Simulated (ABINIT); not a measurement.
Input and output of a self-consistent single point for HfC (I4mm, 2 atoms in the cell) (ABINIT)

Method: LDA (PW92), norm-conserving pseudopotentials (PseudoDojo nc-sr-04 LDA standard) (plane waves; ABINIT).

Input as run:

```
# HfC, PseudoDojo nc-sr-04 LDA standard
pp_dirpath "./"
pseudos "Hf.upf, C.upf"
acell 3.2973803420 3.2973803420 3.2973803420 Angstrom
rprim
         0.0000000000    0.7071067812    0.7071067812
         0.7071067812   -0.0000000000    0.7071067812
         0.7071067812    0.7071067812   -0.0000000000
natom 2
ntypat 2
znucl 72 6
typat 1 2
xcart
         4.4060854322    4.4060854322    0.0944840960
         4.4060854322    4.4060854322    4.4060854322
ecut 41 Ha
ixc 7
occopt 3
tsmear 0.00367493
nband 13
kptopt 1
ngkpt 6 6 6
nshiftk 1
shiftk 0 0 0
nstep 50
tolvrs 1.0e-11
prtwf 0
prtden 0
```

Output, abridged:

```
 Symmetries : space group I4 m m (#107); Bravais tI (body-center tetrag.)

 -outvars: echo values of preprocessed input variables --------
            acell      6.2311458023E+00  6.2311458023E+00  6.2311458023E+00 Bohr
             ecut      4.10000000E+01 Hartree
              ixc           7
         kptrlatt        6    0    0      0    6    0      0    0    6
          kptrlen      3.73868748E+01
            natom           2
            nband          13
            ngfft          36      36      36
             nkpt          30
            nstep          50
             nsym           8
           ntypat           2
           occopt           3
            rprim      0.0000000000E+00  7.0710678120E-01  7.0710678120E-01
                       7.0710678120E-01 -0.0000000000E+00  7.0710678120E-01
                       7.0710678120E-01  7.0710678120E-01 -0.0000000000E+00
          spgroup         107
           tolvrs      1.00000000E-11
           tsmear      3.67493000E-03 Hartree
            typat      1  2
             xred      1.0721999952E-02  1.0721999952E-02  9.8927799567E-01
                       4.9999999781E-01  4.9999999781E-01  4.9999999781E-01
            znucl       72.00000    6.00000

== DATASET  1 ==================================================================

 Exchange-correlation functional for the present dataset will be:
  LDA: Perdew-Wang 92 LSD fit to Ceperley-Alder data - ixc=7
 Citation for XC functional:
  J.P.Perdew and Y.Wang, PRB 45, 13244 (1992)

 Real(R)+Recip(G) space primitive vectors, cartesian coordinates (Bohr,Bohr^-1):
 R(1)=  0.0000000  4.4060855  4.4060855  G(1)= -0.1134794  0.1134794  0.1134794
 R(2)=  4.4060855  0.0000000  4.4060855  G(2)=  0.1134794 -0.1134794  0.1134794
 R(3)=  4.4060855  4.4060855  0.0000000  G(3)=  0.1134794  0.1134794 -0.1134794
 Unit cell volume ucvol=  1.7107586E+02 bohr^3
 Angles (23,13,12)=  6.00000000E+01  6.00000000E+01  6.00000000E+01 degrees

 getcut: wavevector=  0.0000  0.0000  0.0000  ngfft=  36  36  36
         ecut(hartree)=     41.000   => boxcut(ratio)=   2.00437

12 -1012 3 -1 1618                            pspcod,pspxc,lmax,lloc,mmax
     nproj     2     2     2     2

12 -1012 1 -1 1234                            pspcod,pspxc,lmax,lloc,mmax
     nproj     2     2     0     0

   4.20630958E+02                                ecore*ucvol(ha*bohr**3)

_setup2: Arith. and geom. avg. npw (full set) are    2145.764    2145.727

--- !BeginCycle
solver: {iscf: 7, nstep: 50, nline: 4, wfoptalg: 0, }
tolerances: {tolvrs: 1.00E-11, }
...

     iter   Etot(hartree)      deltaE(h)  residm     vres2
 ETOT  1  -62.364912734754    -6.236E+01 1.745E-01 8.901E+02
 ETOT  2  -62.311363923135     5.355E-02 3.080E-02 1.244E+03
 ETOT  3  -62.554928131400    -2.436E-01 6.161E-03 4.910E-01
 ETOT  4  -62.555106311052    -1.782E-04 9.666E-04 1.067E-01
 ETOT  5  -62.555113568117    -7.257E-06 2.792E-04 6.209E-02
 ETOT  6  -62.555126364618    -1.280E-05 1.184E-04 3.708E-03
 ETOT  7  -62.555127187815    -8.232E-07 9.008E-05 1.653E-05
 ETOT  8  -62.555127191365    -3.550E-09 3.264E-05 4.359E-07
 ETOT  9  -62.555127191444    -7.925E-11 2.405E-05 4.174E-08
 ETOT 10  -62.555127191453    -8.740E-12 1.275E-05 4.913E-10
 ETOT 11  -62.555127191453    -7.390E-13 9.337E-06 5.391E-12

 At SCF step   11       vres2   =  5.39E-12 < tolvrs=  1.00E-11 =>converged.

 Cartesian components of stress tensor (hartree/bohr^3)
  sigma(1 1)=  5.20149125E-04  sigma(3 2)=  0.00000000E+00
  sigma(2 2)=  5.20149125E-04  sigma(3 1)=  0.00000000E+00
  sigma(3 3)=  5.02408757E-04  sigma(2 1)=  0.00000000E+00

 ----iterations are completed or convergence reached----

 reduced coordinates (array xred) for    2 atoms
       0.010721999952      0.010721999952      0.989277995672
       0.499999997812      0.499999997812      0.499999997812
 cartesian forces (eV/Angstrom) at end:
    1     -0.00000000000000    -0.00000000000000    -0.30483937402342
    2      0.00000000000000     0.00000000000000     0.30483937402342
 frms,max,avg= 1.7599909E-01 3.0483937E-01   0.000E+00  0.000E+00  4.660E-08 e/A
 length scales=  6.231145802341  6.231145802341  6.231145802341 bohr
              =  3.297380342000  3.297380342000  3.297380342000 angstroms
 Fermi (or HOMO) energy (hartree) =   0.39174   Average Vxc (hartree)=  -0.47659
 Eigenvalues (hartree) for nkpt=  30  k points:
 kpt#   1, nband= 13, wtk=  0.00463, kpt=  0.0000  0.0000  0.0000 (reduced coord)
  -1.85086   -0.69137   -0.69137   -0.69130   -0.05134    0.42524    0.42524    0.43012
   0.44238    0.45006    0.45006    0.51598    0.51924
      occupation numbers for kpt#   1
   2.00000    2.00000    2.00000    2.00000    2.00000    0.00022    0.00022    0.00006
   0.00000    0.00000    0.00000    0.00000    0.00000
 prteigrs : prtvol=0 or 1, do not print more k-points.

--- !EnergyTerms
comment             : Components of total free energy in Hartree
kinetic             :  1.85044591476882E+01
hartree             :  6.62896484457254E+00
xc                  : -1.62899055747238E+01
Ewald energy        : -4.75535316375909E+01
psp_core            :  2.45873934534833E+00
local_psp           : -2.86149990122553E+01
non_local_psp       :  2.31159087995456E+00
internal            : -6.25546820070065E+01
'-kT*entropy'       : -4.45184446925512E-04
total_energy        : -6.25551271914534E+01
total_energy_eV     : -1.70221157841776E+03
band_energy         : -6.05839274709462E+00
...

-Cartesian components of stress tensor (GPa)         [Pressure= -1.5129E+01 GPa]
- sigma(1 1)=  1.53033130E+01  sigma(3 2)=  0.00000000E+00
- sigma(2 2)=  1.53033130E+01  sigma(3 1)=  0.00000000E+00
- sigma(3 3)=  1.47813735E+01  sigma(2 1)=  0.00000000E+00

 Calculation completed.
```

The run converged in 11 iterations.

The starting cell has typed, rounded lattice constants, without a prior relaxation at this level. Its lattice was rescaled by up to half a per cent. One atom was moved a little off its site on purpose. With a pressure of about -15 GPa the cell is away from its equilibrium volume at this level.
